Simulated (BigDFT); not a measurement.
A self-consistent single point of Sn3, chain (Sn3) of charge -1.

```xyz
3

Sn    -2.7800     0.0000     0.0000
Sn     0.0000     0.0000     0.0000
Sn     2.7800     0.0000     0.0000
```
Charge -1, spin multiplicity 2.

Method: PBE, Daubechies wavelet basis, HGH (Krack) norm-conserving potentials made for PBE, isolated boundary conditions run with BigDFT.

BigDFT settings:

```
key                                value
-------------------  -------------------
basis                Daubechies wavelets
dft.hgrids                     0.45 bohr
dft.rmult                            8 8
dft.ixc                               11
dft.qcharge                         -1 e
dft.nspin                              2
dft.mpol                               1
potentials            built-in HGH-K PBE
boundary_conditions                 free
dft.gnrm_cv                        1e-05
dft.itermax                           80
dft.idsx                               6
dft.nrepmax                            3
```

Results:

| Property | Result |
|---|---|
| Number of valence electrons | 13 |
| Number of orbitals | 7 |
| Size of the basis | 307070 |
| Number of SCF iterations | 33 |
| Grid steps along x, y, z | 89 × 66 × 66 |
| Total energy | -283.1405 eV |
| Largest force (vector length) | 0.632 eV/Å |
| Total moment | 1.00 μB |
| Highest occupied level | -0.01 eV |

Forces (eV/Å):
| atom | Fx | Fy | Fz |
|---|---|---|---|
| Sn1 | 0.632 | 0.000 | 0.000 |
| Sn2 | 0.000 | 0.000 | 0.000 |
| Sn3 | -0.632 | 0.000 | 0.000 |

For comparison: a first run was changed to give this one (dft.rmult: 5 8 → 8 8; dft.qcharge: default → -1 e; dft.nspin: default → 2; dft.mpol: default → 1), and from it to this one the largest force goes from 0.827 to 0.632 eV/Å.

The grid can part forces that symmetry would make equal. The shape was built by hand and not relaxed. No other spin state was tried in this run.

These are the values that this program gave, and no reference: the built-in potentials of some of these elements keep semicore shells in the core, which can shift energies, forces and lattice constants.

Cost on one core: very roughly 2.9 core-minutes.
